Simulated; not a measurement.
KZnF3 (cubic perovskite), cell K8Zn8F24, with the crystal as the starting point [in the run: it stayed crystalline; mean temperature 298 K (target 300 K)]; MD at a mean temperature of 298 K and a mean pressure of 0.0 GPa, 4.5 ps sampled (in preparation the cell's shape was held), k-points: Γ only, no spin polarisation or spin-orbit coupling.

Prepared by CHGNet MD, then a few hundred DFT steps. On the run's last frame a denser k-mesh moved the forces by 0.004 eV/Å rms, the static pressure by 0.00 GPa and the free energy by 0 meV/atom, which is about how far such values are converged. Warnings of the run: stress scf threshold loose, symmetry auto disabled.

Problem. What is the computed Zn-F-Zn angle; coordination of Zn (bonds up to F-Zn 2.98 Å); density; Kohn-Sham gap at the supercell's Γ point, along the run; F-Zn-F angle (PBE run with an electronic-structure code)?

Solution. 
- Zn-F-Zn angle: mean 170°, spread 5°, most frequent near 172°
- coordination of Zn (bonds up to F-Zn 2.98 Å): 6.00 (6-fold 100 %)
- density: 3.74 g/cm³
- Kohn-Sham gap at the supercell's Γ point, along the run: mean 3.49 eV, spread 0.07, from 3.24 to 3.67 eV
- F-Zn-F angle: mean 107°, spread 34°, most frequent near 88°
